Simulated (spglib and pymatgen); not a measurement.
```cif
data_Re3Si3Ta3
_chemical_formula_sum 'Ta3 Si3 Re3'
_space_group_name_H-M_alt 'P-62m'
_space_group_IT_number 189
_space_group_name_Hall 'P -6 -2'
_cell_length_a 6.81156
_cell_length_b 6.81156
_cell_length_c 3.25537
_cell_angle_alpha 90.000
_cell_angle_beta 90.000
_cell_angle_gamma 120.000
loop_
_atom_site_label
_atom_site_type_symbol
_atom_site_symmetry_multiplicity
_atom_site_Wyckoff_symbol
_atom_site_fract_x
_atom_site_fract_y
_atom_site_fract_z
_atom_site_occupancy
Ta1 Ta 3 g 0.59963 0.59963 0.50000 1
Si1 Si 2 c 0.33333 0.66667 0.00000 1
Si2 Si 1 b 0.00000 0.00000 0.50000 1
Re1 Re 3 f 0.26120 0.26120 0.00000 1
```

List the strongest reflections for Cu Kα radiation (λ = 1.54184 Å).

Simulated powder pattern, Cu Kα, λ = 1.54184 Å (kinematic, ideal powder, no thermal factors, no anomalous dispersion; the 30 strongest lines at most, above 1 %, up to 2θ = 90°):

| 2θ (°) | d (Å) | I/Imax (%) | hkl |
|---|---|---|---|
| 15.02 | 5.899 | 1.8 | (1 0 -1 0) |
| 26.17 | 3.406 | 27 | (1 1 -2 0) |
| 30.30 | 2.949 | 1.9 | (2 0 -2 0) |
| 31.39 | 2.850 | 13 | (1 0 -1 1) |
| 38.25 | 2.353 | 100 | (1 1 -2 1) |
| 40.46 | 2.230 | 52 | (2 1 -3 0) |
| 41.31 | 2.186 | 38 | (2 0 -2 1) |
| 46.17 | 1.966 | 20 | (3 0 -3 0) |
| 49.55 | 1.840 | 6.7 | (2 1 -3 1) |
| 53.84 | 1.703 | 1.2 | (2 2 -4 0) |
| 56.22 | 1.636 | 10 | (3 1 -4 0) |
| 56.54 | 1.628 | 13 | (0002) |
| 61.45 | 1.509 | 5.6 | (2 2 -4 1) |
| 63.03 | 1.475 | 3.7 | (4 0 -4 0) |
| 63.33 | 1.469 | 5.2 | (1 1 -2 2) |
| 63.65 | 1.462 | 20 | (3 1 -4 1) |
| 69.45 | 1.353 | 4.5 | (3 2 -5 0) |
| 70.04 | 1.343 | 10 | (4 0 -4 1) |
| 71.81 | 1.315 | 20 | (2 1 -3 2) |
| 75.88 | 1.254 | 9.4 | (3 0 -3 2) |
| 76.18 | 1.250 | 21 | (3 2 -5 1) |
| 80.18 | 1.197 | 2.5 | (4 1 -5 1) |
| 81.60 | 1.180 | 3.5 | (5 0 -5 0) |
| 83.84 | 1.154 | 6.9 | (3 1 -4 2) |
| 85.54 | 1.135 | 2.5 | (3 3 -6 0) |
| 87.50 | 1.115 | 6.8 | (4 2 -6 0) |
| 88.06 | 1.109 | 4.8 | (5 0 -5 1) |
| 89.72 | 1.093 | 3.0 | (4 0 -4 2) |

Coordinates from mp-1079158 of the Materials Project (computed, not measured). (spglib and pymatgen; tolerance 0.01 Å.)
